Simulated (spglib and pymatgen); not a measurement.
**Na₂FeNiF₇: a form to analyse**

Space group Imm2 (No. 44); a = 7.3018 Å, b = 10.4319 Å, c = 7.5653 Å, α = 90.00°, β = 90.00°, γ = 90.00°

| atom | site | symmetry | x | y | z |
|---|---|---|---|---|---|
| Na | 4c | .m. | 0.2496 | 0.0000 | 0.5101 |
| Na | 4d | m.. | 0.0000 | 0.2463 | 0.2509 |
| Fe | 4d | m.. | 0.0000 | 0.2501 | 0.7522 |
| Ni | 4c | .m. | 0.2505 | 0.0000 | 0.0018 |
| F | 8e | 1 | 0.3005 | 0.3656 | 0.3160 |
| F | 4d | m.. | 0.0000 | 0.1573 | 0.5232 |
| F | 2b | mm2 | 0.0000 | 0.5000 | 0.3991 |
| F | 8e | 1 | 0.3010 | 0.1347 | 0.1869 |
| F | 4d | m.. | 0.5000 | 0.1587 | 0.4820 |
| F | 2a | mm2 | 0.0000 | 0.0000 | 0.1033 |

Question: Which lines does a powder of this crystal give with neutron radiation (λ = 1.5401 Å)?

Answer: Simulated powder pattern, neutron, λ = 1.5401 Å (kinematic, ideal powder, no thermal factors, coherent scattering alone; the 30 strongest lines at most, above 1 %, up to 2θ = 90°):

```
2θ (°)  I/Imax (%)    hkl
------  ----------  -----
14.45           30  (011)
16.86           20  (101)
24.01           21  (121)
28.21           15  (031)
28.43           23  (211)
29.13           43  (022)
29.84           34  (220)
37.61           17  (231)
44.32           31  (033)
45.09           15  (312)
48.05           12  (004)
49.17          100  (242)
49.90           31  (400)
52.79           14  (341)
57.60           49  (224)
58.31           15  (431)
58.35           21  (062)
58.83           23  (422)
63.12           12  (253)
63.96           13  (343)
67.54           24  (215)
68.93           12  (433)
71.79           14  (404)
72.39           19  (080)
79.21           12  (264)
79.46           10  (372)
80.28           34  (462)
80.50           17  (206)
84.18           10  (514)
89.18          9.8  (534)
```

Coordinates from mp-561395 of the Materials Project (computed, not measured). (spglib and pymatgen; tolerance 0.01 Å.)
